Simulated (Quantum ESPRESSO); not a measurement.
Cs₂NaSbF₆, space group I4/mmm (No. 139):

```
Cs2NaF6Sb
1.0
    0.00000     4.67836     4.53939
    4.67836     0.00000     4.53939
    4.67836     4.67836     0.00000
Cs Na Sb F
2 1 1 6
Direct
  0.75000   0.75000   0.75000
  0.25000   0.25000   0.25000
  0.50000   0.50000   0.50000
  0.00000   0.00000   0.00000
  0.76128   0.23872   0.23872
  0.23872   0.76128   0.76128
  0.23872   0.76128   0.23872
  0.76128   0.23872   0.76128
  0.24399   0.24399   0.75601
  0.75601   0.75601   0.24399
```
The cell was made here from a computed Materials Project entry: strained by -2 % along the cube axis and by +1 % across it, atoms relaxed (PBE without dispersion, pw.x of a modified build of Quantum ESPRESSO, symmetry kept). The parent is Cs2NaSbF6 in Fm-3m; whether this form has been observed was not checked. Stability against distortions was not tested.

| site | Wyckoff letter | site symmetry |
|---|---|---|
| Cs | d | -4m2 |
| Na | b | 4/mmm |
| Sb | a | 4/mmm |
| F1 | h | m2m |
| F2 | e | 4mm |

Cores are frozen. Against all-electron runs on small test molecules, this scheme's |Vzz| missed by −6 to +4 % (−29 % in KF) on F. Na, Sb had no test against all-electron runs. Spin–orbit coupling is left out, a limit on Sb.

Q: Where does symmetry force the field gradient to vanish or to be axial, and what does the PAW reconstruction of the field gradient on a scalar-relativistic PBE ground state (Quantum ESPRESSO, JTH datasets) give?

A: 
| site | by symmetry | Vzz (a.u.) | η_Q |
|---|---|---|---|
| Cs | axial, η = 0 (an axis of order 3 or more) | under 0.02 | – |
| Na | axial, η = 0 (an axis of order 3 or more) | -0.058 | 0.00 |
| Sb | axial, η = 0 (an axis of order 3 or more) | -0.069 | 0.00 |
| F1 | η is free | 0.613 | 0.04 |
| F2 | axial, η = 0 (an axis of order 3 or more) | 0.600 | 0.00 |
